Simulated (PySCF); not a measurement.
Gas-phase reaction: TiO₂ + 2 Br₂ + 2 H ⇌ TiBr₄ + H₂O₂

Computed with PySCF and rigid-rotor harmonic-oscillator thermochemistry at 1 bar. † marks an energy on the PBE0/def2-TZVP geometry and frequencies; other levels use their own. MP2 and CCSD(T) freeze the core. 6-31G* has spherical d functions here. Open shells (unrestricted): H (multiplicity 2); the rest are closed-shell singlets. B3LYP is the form with VWN-RPA correlation. Br: all electrons, no relativistic terms. MP2 isn't extrapolated to the basis-set limit. CCSD(T) isn't extrapolated to the basis-set limit. Warning, large T1 diagnostic: TiO₂ (CCSD(T)/def2-SVP†).

| level | ΔH°(298 K), kJ |
|---|---|
| B3LYP/6-31G* | ___ |
| CCSD(T)/def2-SVP† | -874 |
| HF/def2-TZVP† | ___ |
| MP2/def2-SVP† | -822 |
| MP2/def2-TZVPP† | -842 |

Task: Fill in the missing entries.

Result: 
- B3LYP/6-31G*, ΔH°(298 K), kJ: -844
- HF/def2-TZVP†, ΔH°(298 K), kJ: -858
